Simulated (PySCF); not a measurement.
The group X on ethyl-X is varied. Gas-phase values, no solvent. One relaxed conformer stands for each flexible species; it need not be the lowest. Strings in code marks are SMILES.

The four lowest singlet excitations (Tamm–Dancoff). All values below come from PBE-D3(BJ)/def2-TZVP // B3LYP-D3(BJ)/def2-TZVP (PySCF 2.14.0). Excitations are Tamm–Dancoff values on a coarser integration grid. The basis has no diffuse functions, so Rydberg states are missing or too high.

| state | energy (eV) | wavelength (nm) | oscillator strength |
|---|---|---|---|
| S1 | 6.35 | 195 | 0.019 |
| S2 | 7.20 | 172 | 0.043 |
| S3 | 7.24 | 171 | 0.022 |
| S4 | 7.84 | 158 | 0.001 |

Q: Say which member gives these states.
(A) `CC#CCC`
(B) `CCC(C)C` (C–C–C–C torsion 173°)
(C) `CCC(F)F` (C–C–C–F torsion 179°)
(D) `CCOC` (C–C–O–C torsion 73°)

A: D, `CCOC` (C–C–O–C torsion 73°)
